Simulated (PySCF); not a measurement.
Gas-phase reaction: ZrCl₃OH + HOCl → ZrCl₄.H₂O + O

Computed with PySCF and rigid-rotor harmonic-oscillator thermochemistry at 1 bar. † marks an energy on the PBE0/def2-TZVP geometry and frequencies. Open shells (unrestricted): O (multiplicity 3, electronic degeneracy 9); the rest are closed-shell singlets. Spin-orbit splitting is ignored; it lowers the true energy and changes the entropy of O. B3LYP is the form with VWN-RPA correlation. Zr: scalar-relativistic def2 core potential, no spin-orbit coupling. Adducts (ZrCl₄.H₂O) have no counterpoise correction, and HF, PBE, BLYP, B3LYP and PBE0 lack dispersion. ZrCl₃OH, ZrCl₄.H₂O: computed as isolated molecules; such fragments, hydroxides, amides, oligomers or adducts are transient or little studied in the gas. The harmonic model lacks anharmonicity and excited electronic states, which grow with temperature; levels with a mode under 35 cm⁻¹ are left out. Soft modes under 120 cm⁻¹ make the harmonic entropy rough for ZrCl₃OH, ZrCl₄.H₂O.

ΔH° and ΔS° at 298 K: B3LYP/def2-TZVP† 174 kJ, -15 J/K; BLYP/def2-TZVP† 209 kJ, -15 J/K; HF/def2-TZVP† -60 kJ, -15 J/K.

Task: With the heat capacities included, give log10 K (1 bar) at 600, 800, 1200, 1400, 2000 K from B3LYP/def2-TZVP†, BLYP/def2-TZVP†, HF/def2-TZVP†.

Result: 
```json
[
 {"T (K)": "600", "B3LYP/def2-TZVP†": "-15.8", "BLYP/def2-TZVP†": "-18.8", "HF/def2-TZVP†": "4.6"},
 {"T (K)": "800", "B3LYP/def2-TZVP†": "-11.9", "BLYP/def2-TZVP†": "-14.2", "HF/def2-TZVP†": "3.4"},
 {"T (K)": "1200", "B3LYP/def2-TZVP†": "-7.9", "BLYP/def2-TZVP†": "-9.4", "HF/def2-TZVP†": "2.3"},
 {"T (K)": "1400", "B3LYP/def2-TZVP†": "-6.8", "BLYP/def2-TZVP†": "-8.0", "HF/def2-TZVP†": "2.0"},
 {"T (K)": "2000", "B3LYP/def2-TZVP†": "-4.6", "BLYP/def2-TZVP†": "-5.5", "HF/def2-TZVP†": "1.5"}
]
```
